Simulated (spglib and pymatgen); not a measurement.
# HoSbO4: one structure

Space group P-1 (No. 2); a = 5.3209 Å, b = 7.4536 Å, c = 7.5669 Å, α = 81.16°, β = 88.07°, γ = 89.66°

```json
[
 {"atom": "Ho", "site": "2i", "symmetry": "1", "x": "0.7355", "y": "0.6130", "z": "0.1330"},
 {"atom": "Ho", "site": "2i", "symmetry": "1", "x": "0.7860", "y": "0.1086", "z": "0.1564"},
 {"atom": "Sb", "site": "2i", "symmetry": "1", "x": "0.2386", "y": "0.8052", "z": "0.3360"},
 {"atom": "Sb", "site": "2i", "symmetry": "1", "x": "0.2756", "y": "0.3080", "z": "0.3361"},
 {"atom": "O", "site": "2i", "symmetry": "1", "x": "0.0879", "y": "0.3095", "z": "0.5651"},
 {"atom": "O", "site": "2i", "symmetry": "1", "x": "0.3907", "y": "0.5604", "z": "0.3275"},
 {"atom": "O", "site": "2i", "symmetry": "1", "x": "0.1281", "y": "0.0614", "z": "0.3310"},
 {"atom": "O", "site": "2i", "symmetry": "1", "x": "0.5985", "y": "0.1948", "z": "0.4321"},
 {"atom": "O", "site": "2i", "symmetry": "1", "x": "0.0394", "y": "0.8259", "z": "0.1139"},
 {"atom": "O", "site": "2i", "symmetry": "1", "x": "0.4912", "y": "0.3235", "z": "0.1115"},
 {"atom": "O", "site": "2i", "symmetry": "1", "x": "0.4687", "y": "0.1210", "z": "0.8150"},
 {"atom": "O", "site": "2i", "symmetry": "1", "x": "0.0078", "y": "0.3827", "z": "0.1696"}
]
```

### Question
List the spots of the zero-order Laue zone for the beam along [100].

### Answer
one of each Friedel pair, out to 0.54 1/Å (kinematic intensities, thin crystal, no double diffraction; above 0.5 % of the strongest):

```tsv
hkl	g (1/Å)	d (Å)	I (%)
001	0.134	7.473	3.6
002	0.268	3.736	36
020	0.272	3.683	24
012	0.281	3.560	0.5
021	0.284	3.525	4.6
0 1 -2	0.318	3.143	1.2
0 2 -1	0.321	3.119	20
022	0.351	2.851	35
003	0.401	2.491	1.1
0 2 -2	0.410	2.442	34
0 1 -3	0.443	2.257	1.1
023	0.449	2.228	29
0 2 -3	0.518	1.930	0.9
033	0.526	1.901	0.7
014	0.532	1.881	1.8
004	0.535	1.868	70
```

Structure: Materials Project mp-1212288, relaxed with DFT. Worked out with spglib and pymatgen to 0.01 Å.
